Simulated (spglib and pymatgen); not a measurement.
Space group C2/m (No. 12); a = 5.575 Å, b = 2.893 Å, c = 5.875 Å, α = γ = 90.00°, β = 103.97°

| atom | site | symmetry | x | y | z |
|---|---|---|---|---|---|
| Mn | 2a | 2/m | 0.0000 | 0.0000 | 0.0000 |
| Cu | 2d | 2/m | 0.0000 | 0.5000 | 0.5000 |
| O | 4i | m | 0.4050 | 0.0000 | 0.1800 |

Which lines does a powder of this crystal give with Cu Kα1 radiation (λ = 1.54056 Å)?

Simulated powder pattern, Cu Kα1, λ = 1.54056 Å (kinematic, ideal powder, no thermal factors, no anomalous dispersion; the 30 strongest lines at most, above 1 %, up to 2θ = 90°):

```json
[
 {"2θ (°)": "31.36", "I/Imax (%)": "50", "hkl": "(002)"},
 {"2θ (°)": "33.02", "I/Imax (%)": "5.3", "hkl": "(-2 0 1)"},
 {"2θ (°)": "33.09", "I/Imax (%)": "76", "hkl": "(200)"},
 {"2θ (°)": "35.15", "I/Imax (%)": "11", "hkl": "(110)"},
 {"2θ (°)": "36.90", "I/Imax (%)": "100", "hkl": "(-1 1 1)"},
 {"2θ (°)": "40.00", "I/Imax (%)": "21", "hkl": "(-2 0 2)"},
 {"2θ (°)": "40.31", "I/Imax (%)": "43", "hkl": "(111)"},
 {"2θ (°)": "47.83", "I/Imax (%)": "2.5", "hkl": "(003)"},
 {"2θ (°)": "51.87", "I/Imax (%)": "20", "hkl": "(202)"},
 {"2θ (°)": "56.99", "I/Imax (%)": "32", "hkl": "(-1 1 3)"},
 {"2θ (°)": "59.17", "I/Imax (%)": "31", "hkl": "(-3 1 1)"},
 {"2θ (°)": "64.32", "I/Imax (%)": "23", "hkl": "(113)"},
 {"2θ (°)": "64.36", "I/Imax (%)": "12", "hkl": "(020)"},
 {"2θ (°)": "65.43", "I/Imax (%)": "6.9", "hkl": "(004)"},
 {"2θ (°)": "66.28", "I/Imax (%)": "10", "hkl": "(-2 0 4)"},
 {"2θ (°)": "66.35", "I/Imax (%)": "10.0", "hkl": "(311)"},
 {"2θ (°)": "69.27", "I/Imax (%)": "6.1", "hkl": "(-4 0 2)"},
 {"2θ (°)": "69.43", "I/Imax (%)": "4.4", "hkl": "(400)"},
 {"2θ (°)": "70.62", "I/Imax (%)": "9.6", "hkl": "(-3 1 3)"},
 {"2θ (°)": "73.34", "I/Imax (%)": "7.8", "hkl": "(022)"},
 {"2θ (°)": "74.30", "I/Imax (%)": "12", "hkl": "(220)"},
 {"2θ (°)": "78.53", "I/Imax (%)": "5.5", "hkl": "(-2 2 2)"},
 {"2θ (°)": "83.97", "I/Imax (%)": "2.3", "hkl": "(204)"},
 {"2θ (°)": "86.31", "I/Imax (%)": "4.4", "hkl": "(-4 0 4)"},
 {"2θ (°)": "86.75", "I/Imax (%)": "4.6", "hkl": "(402)"},
 {"2θ (°)": "87.12", "I/Imax (%)": "7.7", "hkl": "(222)"}
]
```

Structure: Materials Project mp-510589, relaxed with DFT. Worked out with spglib and pymatgen to 0.01 Å.
